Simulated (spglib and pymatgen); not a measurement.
# Lu(NiGe)$_{2}$ structure problem

A powder of Lu(NiGe)2 is tetragonal.

Simulated powder pattern, Cu Kα, λ = 1.54184 Å (kinematic, ideal powder, no thermal factors, no anomalous dispersion; the 18 strongest lines at most, above 1 %, up to 2θ = 90°):

```json
[
 {"2θ (°)": "24.15", "I/Imax (%)": "15"},
 {"2θ (°)": "31.75", "I/Imax (%)": "31"},
 {"2θ (°)": "35.83", "I/Imax (%)": "97"},
 {"2θ (°)": "36.91", "I/Imax (%)": "100"},
 {"2θ (°)": "37.19", "I/Imax (%)": "6.6"},
 {"2θ (°)": "45.51", "I/Imax (%)": "63"},
 {"2θ (°)": "52.18", "I/Imax (%)": "4.5"},
 {"2θ (°)": "52.59", "I/Imax (%)": "30"},
 {"2θ (°)": "59.23", "I/Imax (%)": "46"},
 {"2θ (°)": "60.17", "I/Imax (%)": "6.4"},
 {"2θ (°)": "66.33", "I/Imax (%)": "20"},
 {"2θ (°)": "66.87", "I/Imax (%)": "19"},
 {"2θ (°)": "72.05", "I/Imax (%)": "24"},
 {"2θ (°)": "75.41", "I/Imax (%)": "5.8"},
 {"2θ (°)": "77.75", "I/Imax (%)": "10"},
 {"2θ (°)": "78.41", "I/Imax (%)": "21"},
 {"2θ (°)": "79.24", "I/Imax (%)": "5.9"},
 {"2θ (°)": "89.49", "I/Imax (%)": "7.0"}
]
```

**Question.** Index the lines and give the lattice centring and cell parameters.

**Answer.** Centring I, a = 3.9859 Å, b = 3.9859 Å, c = 9.6710 Å, α = 90.00°, β = 90.00°, γ = 90.00°. Lines: 24.15° (101), 31.75° (110), 35.83° (103), 36.91° (112), 37.19° (004), 45.51° (200), 52.18° (211), 52.59° (105), 59.23° (213), 60.17° (204), 66.33° (220), 66.87° (116), 72.05° (215), 75.41° (310), 77.75° (303), 78.41° (312), 79.24° (008), 89.49° (305). The structure behind the pattern has space group I4/mmm (No. 139); the lines alone need not fix it.

Coordinates from mp-13399 of the Materials Project (computed, not measured). (spglib and pymatgen; tolerance 0.01 Å.)
